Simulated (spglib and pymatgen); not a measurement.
Space group R-3m, hexagonal axes (No. 166); a = b = 4.209 Å, c = 120.732 Å, α = β = 90.00°, γ = 120.00°

| atom | site | symmetry | x | y | z |
|---|---|---|---|---|---|
| Ba | 6c | 3m | 0.0000 | 0.0000 | 0.2448 |
| Ba | 6c | 3m | 0.0000 | 0.0000 | 0.3560 |
| Ba | 6c | 3m | 0.0000 | 0.0000 | 0.0472 |
| Ba | 6c | 3m | 0.0000 | 0.0000 | 0.4464 |
| Ba | 6c | 3m | 0.0000 | 0.0000 | 0.1544 |
| I | 3a | -3m | 0.0000 | 0.0000 | 0.0000 |
| Br | 6c | 3m | 0.0000 | 0.0000 | 0.4012 |
| Br | 6c | 3m | 0.0000 | 0.0000 | 0.1996 |
| N | 6c | 3m | 0.0000 | 0.0000 | 0.1008 |
| N | 6c | 3m | 0.0000 | 0.0000 | 0.2983 |
| N | 3b | -3m | 0.0000 | 0.0000 | 0.5000 |

Task: Decompose the zone-centre vibrations into irreducible representations and say which are IR or Raman active.

Result: Point group -3m, 20 atoms in the primitive cell, 60 modes. Γ = 9A1g + 9Eg + 11A2u + 11Eu. Acoustic: A2u + Eu. IR active: 10A2u + 10Eu. Raman active: 9A1g + 9Eg. Silent: none. (Labels as in phonopy's character tables, standard setting.)

The structure is the DFT-relaxed one (GGA, GGA+U or r2SCAN) of Materials Project entry mp-1228784. (spglib and pymatgen; tolerance 0.01 Å.)
